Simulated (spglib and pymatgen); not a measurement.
# Gd₃MgAlS₇: one structure

A powder of Gd3MgAlS7 is hexagonal.

Simulated powder pattern, Cu Kα, λ = 1.54184 Å (kinematic, ideal powder, no thermal factors, no anomalous dispersion; the 18 strongest lines at most, above 1 %, up to 2θ = 90°):

```
2θ (°)  I/Imax (%)
------  ----------
17.76           52
20.99           22
23.20           20
25.50          100
27.88           31
28.88           20
31.48           13
34.32           15
34.95           45
35.97           37
36.78           34
40.58           41
41.13           26
47.42           12
49.17           26
49.17           21
51.64           26
75.19           15
```

Question: Assign Miller indices and find the cell.

Answer: Centring P, a = b = 9.775 Å, c = 6.183 Å, α = β = 90.00°, γ = 120.00°. Lines: 17.76° (1 0 -1 1), 20.99° (2 0 -2 0), 23.20° (1 1 -2 1), 25.50° (2 0 -2 1), 27.88° (2 1 -3 0)+(1 2 -3 0), 28.88° (0002), 31.48° (2 1 -3 1)+(1 2 -3 1), 34.32° (1 1 -2 2), 34.95° (3 0 -3 1), 35.97° (2 0 -2 2), 36.78° (2 2 -4 0), 40.58° (2 1 -3 2)+(1 2 -3 2), 41.13° (1 3 -4 1)+(3 1 -4 1), 47.42° (2 2 -4 2), 49.17° (2 0 -2 3), 49.17° (2 3 -5 1)+(3 2 -5 1), 51.64° (4 1 -5 1)+(1 4 -5 1), 75.19° (6 1 -7 1)+(1 6 -7 1). The structure behind the pattern has space group P6₃ (No. 173); the lines alone need not fix it.

The structure is the DFT-relaxed one (GGA, GGA+U or r2SCAN) of Materials Project entry mp-1190789. Analysis: spglib and pymatgen, 0.01 Å.
